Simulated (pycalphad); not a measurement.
**Phase fractions of Ce-92.1Al (at.%)**

CALPHAD calculation (pycalphad, COST 507 light-alloy database (1999)), 1 atm. These are 1990s assessments: newer ones move some temperatures and phases. Phase fractions are per mole of atoms.

```json
[
 {"T (K)": "1270", "LIQUID": "1.000", "AL11_CEND3L": "-", "FCC_A1": "-"},
 {"T (K)": "1190", "LIQUID": "___", "AL11_CEND3L": "___", "FCC_A1": "-"},
 {"T (K)": "1110", "LIQUID": "0.851", "AL11_CEND3L": "0.149", "FCC_A1": "-"},
 {"T (K)": "1030", "LIQUID": "0.797", "AL11_CEND3L": "0.203", "FCC_A1": "-"},
 {"T (K)": "950", "LIQUID": "0.757", "AL11_CEND3L": "0.243", "FCC_A1": "-"},
 {"T (K)": "870", "LIQUID": "-", "AL11_CEND3L": "0.369", "FCC_A1": "0.631"},
 {"T (K)": "790", "LIQUID": "-", "AL11_CEND3L": "0.369", "FCC_A1": "0.631"},
 {"T (K)": "710", "LIQUID": "-", "AL11_CEND3L": "0.369", "FCC_A1": "0.631"},
 {"T (K)": "630", "LIQUID": "-", "AL11_CEND3L": "0.369", "FCC_A1": "0.631"},
 {"T (K)": "550", "LIQUID": "-", "AL11_CEND3L": "0.369", "FCC_A1": "0.631"}
]
```

Q: Fill in the missing entries.

A: 
- 1190, LIQUID: 0.926
- 1190, AL11_CEND3L: 0.074

Database names, with the compositions (at.%) that they take in these runs: AL11_CEND3L: Al 79 Ce 21. FCC_A1 is fcc.
